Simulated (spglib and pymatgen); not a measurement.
Total pair distribution g(r) of the ideal crystal, all pairs weighted alike, broadened by a Gaussian of σ = 0.08 Å:

```
r (Å) | g(r)
      2.4 |  0.00
      2.5 | # 0.06
      2.6 | ###### 0.69
      2.7 | ################### 2.12
      2.8 | #################### 2.31
      2.9 | #################### 2.31
      3.0 | ############################## 3.43
      3.1 | #################### 2.26
      3.2 | ################### 2.20
      3.3 | ######################## 2.70
      3.4 | ########## 1.13
      3.5 | # 0.12
      3.6 |  0.02
      3.7 | ## 0.28
      3.8 | ####### 0.75
      3.9 | ##### 0.54
      4.0 | ####### 0.78
      4.1 | ######### 1.05
      4.2 | ###### 0.70
      4.3 | #### 0.47
      4.4 | ## 0.19
      4.5 | #### 0.45
      4.6 | ########## 1.16
      4.7 | ########## 1.18
      4.8 | ####### 0.85
      4.9 | ########### 1.31
      5.0 | ############ 1.32
      5.1 | ########## 1.20
      5.2 | ######## 0.95
      5.3 | ##### 0.63
      5.4 | ######## 0.96
      5.5 | ############ 1.40
      5.6 | ############ 1.37
      5.7 | ######## 0.91
      5.8 | ############## 1.57
      5.9 | ############ 1.34
      6.0 | ##### 0.55
```

Task: Which structure gives this pair distribution?
A) Tm2InPd2, P4/mbm (No. 127), a = b = 7.6789 Å, c = 3.5754 Å, α = β = γ = 90.00°
B) TmMgPd, P-62m (No. 189), a = b = 7.2945 Å, c = 4.0684 Å, α = β = 90.00°, γ = 120.00°
C) TmZnPd, P-62m (No. 189), a = b = 7.1515 Å, c = 3.8207 Å, α = β = 90.00°, γ = 120.00°

Result: B, TmMgPd, P-62m (No. 189), a = b = 7.2945 Å, c = 4.0684 Å, α = β = 90.00°, γ = 120.00°

Other candidates: Tm2InPd2, DFT-relaxed, Materials Project mp-21205; TmZnPd, DFT-relaxed, Materials Project mp-1079471.

Structure: Materials Project mp-1205919, relaxed with DFT. Worked out with spglib and pymatgen to 0.01 Å.
